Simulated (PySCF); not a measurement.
Gas-phase reaction: 2 AlCl + 3 H2 = 2 AlH3 + 2 Cl

Method: PySCF energies plus ideal-gas RRHO corrections (1 bar). † marks an energy on the PBE0/def2-TZVP geometry and frequencies; other levels use their own. MP2 and CCSD(T) freeze the core. Open shells (unrestricted): Cl (multiplicity 2, electronic degeneracy 6); the rest are closed-shell singlets. Spin-orbit splitting is ignored; it lowers the true energy and changes the entropy of Cl. AlH3: computed as isolated molecules; such fragments, hydroxides, amides, oligomers or adducts are transient or little studied in the gas. MP2 isn't extrapolated to the basis-set limit; its ΔH°(298 K) is 543.2 kJ in def2-SVP and 611.9 kJ in def2-TZVPP. CCSD(T) isn't extrapolated to the basis-set limit; its ΔH°(298 K) is 535.1 kJ in def2-SVP and 583.4 kJ in def2-TZVPP. The harmonic model lacks anharmonicity and excited electronic states, which grow with temperature; levels with a mode under 35 cm⁻¹ are left out.

ΔH° and ΔS° at 298 K: CCSD(T)/def2-SVP† 535 kJ, -96 J/K; CCSD(T)/def2-TZVPP† 583 kJ, -96 J/K; M06-2X/def2-TZVP† 650 kJ, -96 J/K; MP2/def2-SVP† 543 kJ, -96 J/K; PBE/def2-SVP 597 kJ, -96 J/K.

**Question.** With the heat capacities included, give log10 K (1 bar) at 600, 1000, 1200, 1800, 2500 K from CCSD(T)/def2-SVP†, CCSD(T)/def2-TZVPP†, M06-2X/def2-TZVP†, MP2/def2-SVP†, PBE/def2-SVP.

**Answer.** 
| T (K) | CCSD(T)/def2-SVP† | CCSD(T)/def2-TZVPP† | M06-2X/def2-TZVP† | MP2/def2-SVP† | PBE/def2-SVP |
|---|---|---|---|---|---|
| 600 | -51.8 | -56.0 | -61.8 | -52.5 | -57.2 |
| 1000 | -33.3 | -35.8 | -39.3 | -33.7 | -36.6 |
| 1200 | -28.7 | -30.8 | -33.6 | -29.0 | -31.4 |
| 1800 | -20.8 | -22.2 | -24.1 | -21.0 | -22.6 |
| 2500 | -16.2 | -17.2 | -18.6 | -16.4 | -17.5 |
